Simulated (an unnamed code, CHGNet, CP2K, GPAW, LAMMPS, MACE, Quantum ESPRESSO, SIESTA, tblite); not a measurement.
## Finding the fault: GPAW, glassy 63SiO2-9CaO-11ZnO-11SrO-6Sc2O3 (mol %) (98 atoms)

Program: GPAW 26.7.0, a calculation on a cell of 22 Si, 3 Ca, 4 Zn, 4 Sr, 4 Sc and 61 O, 13.7 Å³ an atom.

The input, run.py:

```python
import numpy as np
from ase.io import read
from gpaw import GPAW, FermiDirac

atoms = read("structure.xyz")
atoms.calc = GPAW(
    mode="lcao",
    basis="dzp",
    h=0.18,
    xc="PBE",
    kpts={"size": (1, 1, 1), "gamma": True},
    occupations=FermiDirac(0.05),
    maxiter=3,
    symmetry={"point_group": False},
    txt="gpaw.txt",
)
energy = atoms.get_potential_energy(force_consistent=True)
forces = atoms.get_forces()
print(f"energy {energy:.6f} eV")
print("forces (eV/A)")
for i, (a, f) in enumerate(zip(atoms, forces)):
    print(f"{i:4d} {a.symbol:2s} {f[0]:10.5f} {f[1]:10.5f} {f[2]:10.5f}")
print(f"Fermi level {atoms.calc.get_fermi_level():.4f} eV")
for k in range(len(atoms.calc.get_ibz_k_points())):
    for s in range(atoms.calc.get_number_of_spins()):
        e = atoms.calc.get_eigenvalues(kpt=k, spin=s)
        n = np.searchsorted(e, atoms.calc.get_fermi_level())
        print(f"k {k} spin {s} levels about the Fermi level:", np.round(e[max(n - 6, 0):n], 4).tolist(), "|", np.round(e[n:n + 6], 4).tolist())
```

The input, structure.xyz:

```xyz
98
Lattice="11.02476 0.00000 0.00000 0.00000 11.02476 0.00000 0.00000 0.00000 11.02476" Properties=species:S:1:pos:R:3 pbc="T T T"
Si 8.02459 3.31448 8.82289
Si 6.65951 0.25181 0.48024
Si 4.34651 2.50130 5.18869
Si 2.41597 2.03627 1.50499
Si 2.94857 8.43769 9.25518
Si 0.02613 4.61937 2.96676
Si 1.37765 10.82499 6.10254
Si 3.57213 8.86468 6.11632
Si 6.13583 0.93622 8.56922
Si 1.13919 2.65134 5.08164
[... 84 atom lines left out ...]
O 10.86733 8.20738 1.03721
O 5.02718 5.16510 8.47925
O 4.08589 6.43118 1.71744
O 8.40991 9.20942 6.03584
```

The run is started by

```bash
OMP_NUM_THREADS=1 python run.py > output.txt
```

What it wrote:

```text
gpaw.KohnShamConvergenceError
```

gpaw.txt:

```text
Input parameters:
  mode=LCAO(),
  basis={'default': 'dzp'},
  h=0.18,
  kpts=MonkhorstPack(size=(1, 1, 1), gamma=True),
  maxiter=3,
  occupations=Occupations(name='fermi-dirac', width=0.05, fixmagmom=False),
  symmetry=Symmetry(point_group=False),
  xc=XC(name='PBE')
Unit cell  # Å
| periodic |         x |         y |         z |   lengths |    angles |
|----------|-----------|-----------|-----------|-----------|-----------|
|      yes | 11.024760 |  0.000000 |  0.000000 | 11.024760 | 90.000000 |
|      yes |  0.000000 | 11.024760 |  0.000000 | 11.024760 | 90.000000 |
|      yes |  0.000000 |  0.000000 | 11.024760 | 11.024760 | 90.000000 |
Number of symmetries: 1
Symmetry operations  # r_c * U_cc + t_c -> r_c
|   | kind |            matrix            |
|---|------|------------------------------|
| 0 |  E   |  1, 0, 0,  0, 1, 0,  0, 0, 1 |
BZ-sampling:
  Number of BZ points: 1
  Number of IBZ points: 1
  Monkhorst-Pack size: [1, 1, 1]
  Monkhorst-Pack shift: [0, 0, 0]
K-points  # in reciprocal-cell coordinates
|   |                                coordinates |     weight |
[... lines left out ...]
        l=1, rc=8.1562 Bohr: p-type Gaussian polarization
      Number of RI-basis functions 0
  Sr:
    name:    Strontium
    Z:       38.0
    valence: 10
    core:    28
    LCAO basis set for Sr:
      Name: dzp
      Number of radial functions: 11
      Number of spherical harmonics: 29
[...]
l=2, rc=11.1875 Bohr: 4d-sz confined orbital
[...]
l=2, rc=6.6250 Bohr: 4d-dz split-valence wave
        l=1, rc=11.4688 Bohr: p-type Gaussian polarization
      Number of RI-basis functions 0
  Sc:
    name:    Scandium
    Z:       21.0
    valence: 11
    core:    10
    LCAO basis set for Sc:
      Name: dzp
      Number of radial functions: 11
      Number of spherical harmonics: 29
[...]
l=0, rc=10.2500 Bohr: 4s-sz confined orbital
[...]
l=1, rc=13.3438 Bohr: 4p-sz confined orbital
        l=2, rc=7.4062 Bohr: 3d-sz confined orbital
[...]
l=0, rc=6.2812 Bohr: 4s-dz split-valence wave
[...]
l=1, rc=8.2500 Bohr: 4p-dz split-valence wave
        l=2, rc=4.3906 Bohr: 3d-dz split-valence wave
        l=1, rc=10.2500 Bohr: p-type Gaussian polarization
      Number of RI-basis functions 0
  O:
    name:    Oxygen
    Z:       8.0
    valence: 6
    core:    2
    LCAO basis set for O:
      Name: dzp
      Number of radial functions: 5
      Number of spherical harmonics: 13
        l=0, rc=4.3438 Bohr: 2s-sz confined orbital
        l=1, rc=5.3906 Bohr: 2p-sz confined orbital
        l=0, rc=2.2969 Bohr: 2s-dz split-valence wave
        l=1, rc=2.8906 Bohr: 2p-dz split-valence wave
        l=2, rc=5.3906 Bohr: d-type Gaussian polarization
      Number of RI-basis functions 0
Reference energy: -978112.090695  # eV
eigensolver:
density mixing:
  MSR1-Mixer
occupation numbers:
  Fermi-Dirac:
    width: 0.0500  # eV
FastPoissonSolver using
    Stencil: 6*3+1=19 point O(h^6) finite-difference Laplacian
xc functional:
  name: PBE with 2 nearest neighbor stencil
interpolation: tri-quintic # 5. degree polynomial
Initialization done in: 15.175 s
convergence criteria:
- Maximum [total energy] change in last 3 cyles: 0.0005 eV / valence electron
- Maximum integral of absolute [dens]ity change: 0.0001 electrons / valence electron
- Maximum integral of absolute [eigenst]ate change: 4e-08 eV^2 / valence electron
maximum number of iterations: 3
SCF iterations
|iter     |      energy | eigst |  dens |
|---------|-------------|-------|-------|
|iter:   1| -734.329237 |      c|       |
|iter:   2| -718.431234 |      c| -0.86 |
|iter:   3| -674.491821 |      c| -0.91 |
timing:  # [seconds]
```

The job ended after 72 s (1 thread of Arm Neoverse V2, shared host; peak memory 2.1 GiB).

Banners, paths, timers and routine set-up lines are dropped from the logs unmarked, and long logs keep their key lines alone; longer cuts are marked.

Why should this run not be trusted?

Too few SCF iterations: iteration limit 3.

The run ended unconverged.

[Also dropped from logs without a mark: logging warnings of Python, and SIESTA's first energy breakdown and zero terms.]

[Logs are printed without paths, hosts, clocks, repeated set-up lines and the standing remarks that a program may print on its own settings, such as how far it seeks lower states.]

[Hosts, paths, dates, database ids (printed as entryN), source tags and the programs' standing remarks are cut or masked in the printed files.]

[This study's Quantum ESPRESSO runs used version 7.5.]
